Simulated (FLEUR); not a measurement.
**MnZn: cost and accuracy of the functional**

How far do the magnetic results of MnZn hang on the functional?

Program: FLEUR MaX-R8.1. Level of theory: several functionals; all-electron FLAPW, Dirac cores, scalar-relativistic bands. Results are calculated unless marked as measured.

### 1. Set-up

It takes space group Pm-3m (No. 221, cubic). Conventional cell: a = 3.070 Å, b = 3.070 Å, c = 3.070 Å, α = 90.00°, β = 90.00°, γ = 90.00°. Nearest to Mn lie 8 Zn at 2.66 Å. Nearest to Zn lie 8 Mn at 2.66 Å. Farther neighbours are not listed.

Coordinates:

```xyz
2
Lattice="3.0700 0.0000 0.0000 0.0000 3.0700 0.0000 0.0000 0.0000 3.0700" Properties=species:S:1:pos:R:3 pbc="T T T"
Mn    0.0000    0.0000    0.0000
Zn    1.5350    1.5350    1.5350
```

### 2. Set 1 (LDA (VWN)), start ferro +

Each set takes another functional on the same cell and mesh.

inpgen writes inp.xml from crystal.txt; cutoffs, mixing, functional, smearing and local orbitals are then set in the file. The k list default-1 (kpts.xml, not shown) is a Γ-centred 10×10×10 mesh; where the ranks do not divide the number of points, some are split in two of half the weight.

File inp.xml:

```
<?xml version="1.0" encoding="UTF-8" standalone="no"?>
<fleurInput fleurInputVersion="0.39">
   <comment>
      MnZn
   </comment>
   <calculationSetup>
      <cutoffs Kmax="3.6" Gmax="10.8" GmaxXC="10.8" numbands="0"/>
      <scfLoop itmax="90" minDistance="0.00002" maxIterBroyd="15" imix="Anderson" alpha="0.05" precondParam="0.0" spinf="2.0" sdNocoIR="T"/>
      <coreElectrons ctail="T" frcor="F" kcrel="0" coretail_lmax="0"/>
      <xcFunctional name="vwn" relativisticCorrections="F"/>
      <magnetism jspins="2"/>
      <soc l_soc="F" theta="0.0" phi="0.0" spav="F"/>
      <expertModes spex="0" secvar="F"/>
      <geometryOptimization l_f="F" forcealpha="1.0" forcemix="BFGS" epsdisp="0.00001" epsforce="0.00001"/>
      <ldaU l_linMix="F" mixParam="0.05" spinf="1.0"/>
   </calculationSetup>
   <cell>
      <bzIntegration valenceElectrons="27.0" mode="hist" fermiSmearingEnergy="0.00183747">
         <kPointListSelection listName="default-1"/>
         <xi:include xmlns:xi="http://www.w3.org/2001/XInclude" href="kpts.xml"> </xi:include>
      </bzIntegration>
      <xi:include xmlns:xi="http://www.w3.org/2001/XInclude" href="sym.xml"> </xi:include>
      <bulkLattice scale="1.0">
         <bravaisMatrix>
            <row-1>    5.8014592025219995     0.0000000000000000     0.0000000000000000</row-1>
            <row-2>    0.0000000000000000     5.8014592025219995     0.0000000000000000</row-2>
            <row-3>    0.0000000000000000     0.0000000000000000     5.8014592025219995</row-3>
         </bravaisMatrix>
      </bulkLattice>
   </cell>
   <atomSpecies>
      <species name="Manganese 3.500" element="Mn" atomicNumber="25">
         <mtSphere radius="2.45" gridPoints="811" logIncrement="0.015"/>
         <atomicCutoffs lmax="10" lnonsphr="8"/>
         <electronConfig flipSpins="F">
            <coreConfig>(1s1/2) (2s1/2) (2p1/2) (2p3/2)</coreConfig>
            <valenceConfig>(3s1/2) (3p1/2) (3p3/2) (4s1/2) (3d3/2) (3d5/2)</valenceConfig>
            <stateOccupation state="(3d3/2)" spinUp="1.25" spinDown="0.75"/>
            <stateOccupation state="(3d5/2)" spinUp="3.0" spinDown="0.0"/>
         </electronConfig>
         <energyParameters s="4" p="4" d="3" f="4"/>
         <lo type="SCLO" l="0" n="3" eDeriv="0"/>
         <lo type="SCLO" l="1" n="3" eDeriv="0"/>
      </species>
      <species name="Zinc (Zn)" element="Zn" atomicNumber="30">
         <mtSphere radius="2.45" gridPoints="811" logIncrement="0.015"/>
         <atomicCutoffs lmax="10" lnonsphr="8"/>
         <electronConfig flipSpins="F">
            <coreConfig>(1s1/2) (2s1/2) (2p1/2) (2p3/2) (3s1/2) (3p1/2) (3p3/2)</coreConfig>
            <valenceConfig>(4s1/2) (3d3/2) (3d5/2)</valenceConfig>
         </electronConfig>
         <energyParameters s="4" p="4" d="3" f="4"/>
      </species>
   </atomSpecies>
   <atomGroups>
      <atomGroup species="Manganese 3.500">
         <relPos label="                   1">.0000000000 .0000000000 .0000000000</relPos>
         <force calculate="T" relaxXYZ="TTT"/>
      </atomGroup>
      <atomGroup species="Zinc (Zn)">
         <relPos label="                   2">1.000/2.000 1.000/2.000 1.000/2.000</relPos>
         <force calculate="T" relaxXYZ="TTT"/>
      </atomGroup>
   </atomGroups>
   <output dos="F" band="F" slice="F">
      <bandDOS minEnergy="-.5*Htr" maxEnergy="0.5*Htr" sigma="0.015" storeEVData="T"/>
      <plotting iplot="0" polar="F">
         <plot TwoD="T" vec1="  1.0  0.0  0.0" vec2="  0.0  1.0  0.0" vec3="  0.0  0.0  1.0" zero="  0.0  0.0  0.0" file="plot"/>
      </plotting>
      <moessbauerParams electricFieldGradient="F" isomerShift="F" coreHyperfine="F" valenceHyperfine="F"/>
   </output>
</fleurInput>
```

File crystal.txt:

```
MnZn
&input film=F cartesian=F /
3.07000000000  0.00000000000  0.00000000000
0.00000000000  3.07000000000  0.00000000000
0.00000000000  0.00000000000  3.07000000000
1.8897261246
1.0 1.0 1.0

2
25 0.00000000000  0.00000000000  0.00000000000 : 3.500
30 0.50000000000  0.50000000000  0.50000000000

&kpt div1=10 div2=10 div3=10 gamma=T /
```

On the command line:

```
$ OMP_NUM_THREADS=1 inpgen -f crystal.txt > inpgen.log  # inp.xml is then edited as shown
$ OMP_NUM_THREADS=1 mpirun -n 4 fleur_MPI > fleur.log
```

What it wrote:

```text
Welcome to FLEUR        (www.flapw.de)
      MaX-Release 8.1          (www.max-centre.eu)

 ========== k-point set info ==========
 Selected k-point list: default-1
 k-point list type: mesh
 10 x 10 x 10
 Number of k points: 56

 ------------Calculation Setup---------------------------
 Number of MPI-tasks      :            4
 Number of PE/node        :            4
 Number of OMP-threads    :            1
 k-points in parallel     :            4
 pe's per k-point         :            1
 No of k-point loops      :           14
 Eigenvalue solver        :       lapack
 Number of basis functions:          183
 Approximate size of matrices (H+S) per k-point:         0.000 GB
 --------------------------------------------------------
 Iteration:     1   Distance:      16.13336350 me/bohr^3
 Iteration:     2   Distance:      11.42204891 me/bohr^3
 Iteration:     3   Distance:       5.02083639 me/bohr^3
 Iteration:     4   Distance:       4.17731277 me/bohr^3
 Iteration:     5   Distance:       2.91125242 me/bohr^3
 Iteration:     6   Distance:       2.05616759 me/bohr^3
 Iteration:     7   Distance:       1.14664866 me/bohr^3
 Iteration:     8   Distance:       0.38515855 me/bohr^3
 Iteration:     9   Distance:       0.45560598 me/bohr^3
 Iteration:    10   Distance:       0.11972938 me/bohr^3
 Iteration:    11   Distance:       0.13314211 me/bohr^3
 Iteration:    12   Distance:       0.03843188 me/bohr^3
 Iteration:    13   Distance:       0.02790434 me/bohr^3
 Iteration:    14   Distance:       0.00896296 me/bohr^3
 Iteration:    15   Distance:       0.00410406 me/bohr^3
 Iteration:    16   Distance:       0.00394608 me/bohr^3
 Iteration:    17   Distance:       0.00226677 me/bohr^3
 Iteration:    18   Distance:       0.00107699 me/bohr^3
 Iteration:    19   Distance:       0.00011021 me/bohr^3
 Iteration:    20   Distance:       0.00002622 me/bohr^3
 Iteration:    21   Distance:       0.00002485 me/bohr^3
 Iteration:    22   Distance:       0.00000249 me/bohr^3

 ********************************************************************
 Run finished successfully
 Stop message:
   all done
 ********************************************************************

--- out.xml (last complete iteration) ---
<iteration numberForCurrentRun="   22" overallNumber="   22">
         [... left out ...]
         <bandgap value="0.0090160258" units="eV"/>
         <sumValenceSingleParticleEnergies value="-12.6169637850" units="Htr"/>
         <FermiEnergy value="0.2601871781" units="Htr"/>
         <valenceDensity>
            <mtCharges spin="1">
               <mtCharge atomType="1" total="8.4882100" s="1.1753051" p="3.1612355" d="4.1417853" f="0.0076063"/>
               <mtCharge atomType="2" total="5.5483183" s="0.3338746" p="0.2865595" d="4.9108378" f="0.0129996"/>
            </mtCharges>
            <mtCharges spin="2">
               <mtCharge atomType="1" total="5.3833005" s="1.1615411" p="3.1614276" d="1.0512406" f="0.0071571"/>
               <mtCharge atomType="2" total="5.6187299" s="0.3808980" p="0.3484553" d="4.8821983" f="0.0056102"/>
            </mtCharges>
            <spinDependentCharge spin="1" total="15.0287991" interstitial="0.9922708" mtSpheres="14.0365283"/>
            <spinDependentCharge spin="2" total="11.9712009" interstitial="0.9691705" mtSpheres="11.0020303"/>
            <totalCharge value="26.9999999999"/>
         </valenceDensity>
         [... left out ...]
         <magneticMomentsInMTSpheres units="muBohr">
            <globalMagMoment atomType="1" vec="0.00000   0.00000   3.10491"/>
            <localMagMoment atomType="1" vec="0.00000   0.00000   3.10491"/>
            <globalMagMoment atomType="2" vec="0.00000   0.00000  -0.07041"/>
            <localMagMoment atomType="2" vec="0.00000   0.00000  -0.07041"/>
         </magneticMomentsInMTSpheres>
         [... left out ...]
         <totalEnergy value="    -2949.9955821586" units="Htr">
            <sumOfEigenvalues value="    -1697.7744752944">
               <coreElectrons value="-1685.1575115094"/>
               <valenceElectrons value="-12.6169637850"/>
            </sumOfEigenvalues>
            <densityCoulombPotentialIntegral value="-4536.2891794683"/>
            <densityEffectivePotentialIntegral value="-4693.9748815375"/>
            <chargeDenXCDenIntegral value="-119.1058533625"/>
            <FockExchangeEnergyValence value="0.0000000000"/>
            <FockExchangeEnergyCore value="0.0000000000"/>
         [... left out ...]
            <tkbTimesEntropy value="0.0002844865"/>
            <freeEnergy value="-2949.9958666451"/>
            <extrapolationTo0K value="-2949.9957244018"/>
         </totalEnergy>
         <densityConvergence units="me/bohr^3">
            <chargeDensity spin="1" distance="0.0000012360"/>
            <chargeDensity spin="2" distance="0.0000019827"/>
            <overallChargeDensity distance="0.0000024923"/>
            <spinDensity distance="0.0000021692"/>
         </densityConvergence>
      </iteration>
```

It took 9.1 s on 4 MPI ranks of Intel Xeon 6975P-C (Granite Rapids), shared host; peak memory 0.23 GiB.

Numbers from this step:

```yaml
free_energy: -80273.4770 eV
program_s_band_gap_on_this_mesh_in_a_metal_only_a_level_spacing: 0.009016 eV
magnetization: 3.058 μB
final_state: ferromagnetic, with opposed induced moments
largest_moment: 3.105 μB
```

After 22 cycles the largest moment stands at 3.10 μB.

### 3. Set 1 (LDA (VWN)), start antiferro q=(0,1/2,1/2) +-

The second start gives the energy difference between the two end states, the quantity that is followed from set to set. Its q is in fractions of the primitive cell's reciprocal vectors.

The k list default-1 (kpts.xml, not shown) is a Γ-centred 10×5×10 mesh.

inp.xml: that of step 2 with these lines changed.

```diff
@@ -17,3 +17,3 @@
    <cell>
-      <bzIntegration valenceElectrons="27.0" mode="hist" fermiSmearingEnergy="0.00183747">
+      <bzIntegration valenceElectrons="54.0" mode="hist" fermiSmearingEnergy="0.00183747">
          <kPointListSelection listName="default-1"/>
@@ -25,4 +25,4 @@
             <row-1>    5.8014592025219995     0.0000000000000000     0.0000000000000000</row-1>
-            <row-2>    0.0000000000000000     5.8014592025219995     0.0000000000000000</row-2>
-            <row-3>    0.0000000000000000     0.0000000000000000     5.8014592025219995</row-3>
+            <row-2>    0.0000000000000000    11.6029184050439991     0.0000000000000000</row-2>
+            <row-3>    0.0000000000000000     5.8014592025219995     5.8014592025219995</row-3>
          </bravaisMatrix>
@@ -39,2 +39,15 @@
             <stateOccupation state="(3d5/2)" spinUp="3.0" spinDown="0.0"/>
+         </electronConfig>
+         <energyParameters s="4" p="4" d="3" f="4"/>
+         <lo type="SCLO" l="0" n="3" eDeriv="0"/>
+         <lo type="SCLO" l="1" n="3" eDeriv="0"/>
+      </species>
+      <species name="Manganese -3.500" element="Mn" atomicNumber="25">
+         <mtSphere radius="2.45" gridPoints="811" logIncrement="0.015"/>
+         <atomicCutoffs lmax="10" lnonsphr="8"/>
+         <electronConfig flipSpins="F">
+            <coreConfig>(1s1/2) (2s1/2) (2p1/2) (2p3/2)</coreConfig>
+            <valenceConfig>(3s1/2) (3p1/2) (3p3/2) (4s1/2) (3d3/2) (3d5/2)</valenceConfig>
+            <stateOccupation state="(3d3/2)" spinUp="0.75" spinDown="1.25"/>
+            <stateOccupation state="(3d5/2)" spinUp="0.0" spinDown="3.0"/>
          </electronConfig>
@@ -59,4 +72,9 @@
       </atomGroup>
+      <atomGroup species="Manganese -3.500">
+         <relPos label="                   2">.0000000000 1.000/2.000 .0000000000</relPos>
+         <force calculate="T" relaxXYZ="TTT"/>
+      </atomGroup>
       <atomGroup species="Zinc (Zn)">
-         <relPos label="                   2">1.000/2.000 1.000/2.000 1.000/2.000</relPos>
+         <relPos label="                   3">1.000/2.000 .0000000000 1.000/2.000</relPos>
+         <relPos label="                   4">1.000/2.000 1.000/2.000 1.000/2.000</relPos>
          <force calculate="T" relaxXYZ="TTT"/>
```

File crystal.txt:

```
MnZn
&input film=F cartesian=F /
3.07000000000  0.00000000000  0.00000000000
0.00000000000  6.14000000000  0.00000000000
0.00000000000  3.07000000000  3.07000000000
1.8897261246
1.0 1.0 1.0

4
25 0.00000000000  0.00000000000  0.00000000000 : 3.500
25 0.00000000000  0.50000000000  0.00000000000 : -3.500
30 0.50000000000  0.00000000000  0.50000000000
30 0.50000000000  0.50000000000  0.50000000000

&kpt div1=10 div2=5 div3=10 gamma=T /
```

What it wrote:

```text
[banner, memory and clock lines left out]
Welcome to FLEUR        (www.flapw.de)
      MaX-Release 8.1          (www.max-centre.eu)

 ========== k-point set info ==========
 Selected k-point list: default-1
 k-point list type: mesh
 10 x 5 x 10
 Number of k points: 108

 [... set-up left out ...]
 Iteration:     1   Distance:      15.93134621 me/bohr^3
 Iteration:     2   Distance:      11.37744186 me/bohr^3
 Iteration:     3   Distance:       5.21111212 me/bohr^3
 Iteration:     4   Distance:       4.27628519 me/bohr^3
 Iteration:     5   Distance:       2.58714110 me/bohr^3
 Iteration:     6   Distance:       1.63720198 me/bohr^3
 Iteration:     7   Distance:       0.72362817 me/bohr^3
 Iteration:     8   Distance:       0.31528909 me/bohr^3
[... lines left out ...]
 Iteration:    19   Distance:       0.00052312 me/bohr^3
 Iteration:    20   Distance:       0.00020538 me/bohr^3
 Iteration:    21   Distance:       0.00019403 me/bohr^3
 Iteration:    22   Distance:       0.00009889 me/bohr^3
 Iteration:    23   Distance:       0.00015356 me/bohr^3
 Iteration:    24   Distance:       0.00001558 me/bohr^3

 ********************************************************************
 Run finished successfully
 Stop message:
   all done
 ********************************************************************

--- out.xml (last complete iteration) ---
<iteration numberForCurrentRun="   24" overallNumber="   24">
         [... left out ...]
         <bandgap value="0.0006063198" units="eV"/>
         <sumValenceSingleParticleEnergies value="-25.2620488991" units="Htr"/>
         <FermiEnergy value="0.2607066761" units="Htr"/>
         [... left out ...]
         <magneticMomentsInMTSpheres units="muBohr">
            <globalMagMoment atomType="1" vec="0.00000   0.00000   3.23778"/>
            <globalMagMoment atomType="2" vec="0.00000   0.00000  -3.23778"/>
            <globalMagMoment atomType="3" vec="0.00000   0.00000   0.00000"/>
         </magneticMomentsInMTSpheres>
         [... left out ...]
         <totalEnergy value="    -5899.9767068889" units="Htr">
            <sumOfEigenvalues value="    -3395.5635719458">
               <coreElectrons value="-3370.3015230468"/>
               <valenceElectrons value="-25.2620488991"/>
            </sumOfEigenvalues>
         [... left out ...]
            <freeEnergy value="-5899.9780839190"/>
            <extrapolationTo0K value="-5899.9773954040"/>
         </totalEnergy>
         <densityConvergence units="me/bohr^3">
            <chargeDensity spin="1" distance="0.0000085254"/>
            <chargeDensity spin="2" distance="0.0000085254"/>
            <overallChargeDensity distance="0.0000155810"/>
            <spinDensity distance="0.0000069253"/>
         </densityConvergence>
      </iteration>
```

Elapsed: 63 s, on 4 MPI ranks; peak memory 0.38 GiB; 4.2 min of CPU time.

Spin moment in the muffin-tin sphere by atom:

| atom | spin moment in the muffin-tin sphere (μB) |
| --- | --- |
| Mn1 | 3.24 |
| Mn2 | -3.24 |
| Zn3 | 0.00 |
| Zn4 | 0.00 |

Numbers from this step:

```yaml
free_energy: -160546.5825 eV
program_s_band_gap_on_this_mesh_in_a_metal_only_a_level_spacing: 6.06e-4 eV
magnetization: 0 μB
final_state: antiferromagnetic
```

This start lies +185.7 meV a seeded atom from the first; its largest moment is 3.24 μB.

### 4. Set 2 (PBE), start ferro +

The k list default-1 (kpts.xml, not shown) is a Γ-centred 10×10×10 mesh.

inp.xml: that of step 3 with these lines changed.

```diff
@@ -9,3 +9,3 @@
       <coreElectrons ctail="T" frcor="F" kcrel="0" coretail_lmax="0"/>
-      <xcFunctional name="vwn" relativisticCorrections="F"/>
+      <xcFunctional name="pbe" relativisticCorrections="F"/>
       <magnetism jspins="2"/>
@@ -17,3 +17,3 @@
    <cell>
-      <bzIntegration valenceElectrons="54.0" mode="hist" fermiSmearingEnergy="0.00183747">
+      <bzIntegration valenceElectrons="27.0" mode="hist" fermiSmearingEnergy="0.00183747">
          <kPointListSelection listName="default-1"/>
@@ -25,4 +25,4 @@
             <row-1>    5.8014592025219995     0.0000000000000000     0.0000000000000000</row-1>
-            <row-2>    0.0000000000000000    11.6029184050439991     0.0000000000000000</row-2>
-            <row-3>    0.0000000000000000     5.8014592025219995     5.8014592025219995</row-3>
+            <row-2>    0.0000000000000000     5.8014592025219995     0.0000000000000000</row-2>
+            <row-3>    0.0000000000000000     0.0000000000000000     5.8014592025219995</row-3>
          </bravaisMatrix>
@@ -39,15 +39,2 @@
             <stateOccupation state="(3d5/2)" spinUp="3.0" spinDown="0.0"/>
-         </electronConfig>
-         <energyParameters s="4" p="4" d="3" f="4"/>
-         <lo type="SCLO" l="0" n="3" eDeriv="0"/>
-         <lo type="SCLO" l="1" n="3" eDeriv="0"/>
-      </species>
-      <species name="Manganese -3.500" element="Mn" atomicNumber="25">
-         <mtSphere radius="2.45" gridPoints="811" logIncrement="0.015"/>
-         <atomicCutoffs lmax="10" lnonsphr="8"/>
-         <electronConfig flipSpins="F">
-            <coreConfig>(1s1/2) (2s1/2) (2p1/2) (2p3/2)</coreConfig>
-            <valenceConfig>(3s1/2) (3p1/2) (3p3/2) (4s1/2) (3d3/2) (3d5/2)</valenceConfig>
-            <stateOccupation state="(3d3/2)" spinUp="0.75" spinDown="1.25"/>
-            <stateOccupation state="(3d5/2)" spinUp="0.0" spinDown="3.0"/>
          </electronConfig>
@@ -72,9 +59,4 @@
       </atomGroup>
-      <atomGroup species="Manganese -3.500">
-         <relPos label="                   2">.0000000000 1.000/2.000 .0000000000</relPos>
-         <force calculate="T" relaxXYZ="TTT"/>
-      </atomGroup>
       <atomGroup species="Zinc (Zn)">
-         <relPos label="                   3">1.000/2.000 .0000000000 1.000/2.000</relPos>
-         <relPos label="                   4">1.000/2.000 1.000/2.000 1.000/2.000</relPos>
+         <relPos label="                   2">1.000/2.000 1.000/2.000 1.000/2.000</relPos>
          <force calculate="T" relaxXYZ="TTT"/>
```

File crystal.txt:

```
MnZn
&input film=F cartesian=F /
3.07000000000  0.00000000000  0.00000000000
0.00000000000  3.07000000000  0.00000000000
0.00000000000  0.00000000000  3.07000000000
1.8897261246
1.0 1.0 1.0

2
25 0.00000000000  0.00000000000  0.00000000000 : 3.500
30 0.50000000000  0.50000000000  0.50000000000

&kpt div1=10 div2=10 div3=10 gamma=T /
```

What it wrote:

```text
[banner, memory and clock lines left out]
Welcome to FLEUR        (www.flapw.de)
      MaX-Release 8.1          (www.max-centre.eu)

 ========== k-point set info ==========
 Selected k-point list: default-1
 k-point list type: mesh
 10 x 10 x 10
 Number of k points: 56

 [... set-up left out ...]
 Iteration:     1   Distance:      15.83880543 me/bohr^3
 Iteration:     2   Distance:      11.26588247 me/bohr^3
 Iteration:     3   Distance:       5.10578974 me/bohr^3
 Iteration:     4   Distance:       4.32676479 me/bohr^3
 Iteration:     5   Distance:       2.65738070 me/bohr^3
[...]
<sumOfEigenvalues value="    -1700.3722802524">
               <coreElectrons value="-1688.0196211946"/>
               <valenceElectrons value="-12.3526590578"/>
            </sumOfEigenvalues>
         [... left out ...]
            <freeEnergy value="-2954.7729805784"/>
            <extrapolationTo0K value="-2954.7728018576"/>
         </totalEnergy>
         <densityConvergence units="me/bohr^3">
            <chargeDensity spin="1" distance="0.0000007968"/>
            <chargeDensity spin="2" distance="0.0000008064"/>
            <overallChargeDensity distance="0.0000008453"/>
            <spinDensity distance="0.0000013623"/>
         </densityConvergence>
      </iteration>
```

The job ended after 14 s (4 MPI ranks; peak memory 0.24 GiB; 54 s of CPU time).

This step gave:

```yaml
free_energy: -80403.4688 eV
program_s_band_gap_on_this_mesh_in_a_metal_only_a_level_spacing: 0.03260 eV
magnetization: 3.122 μB
final_state: ferromagnetic, with opposed induced moments
largest_moment: 3.225 μB
```

The largest moment moves by +0.12 μB from set 1, at 1.5 times its CPU time.

[end of part 1 of 4]

[Logs and program files are shortened in this print: banners, set-up blocks, solver, clock and traceback lines can be left out without a mark of their own.]

[Logs are printed without paths, hosts, clocks, repeated set-up lines and the standing remarks that a program may print on its own settings, such as how far it seeks lower states.]

[Hosts, paths, dates, database ids (printed as entryN), source tags and the programs' standing remarks are cut or masked in the printed files.]

[Where a cell is said to come from a database of computed structures, the database is the Materials Project.]
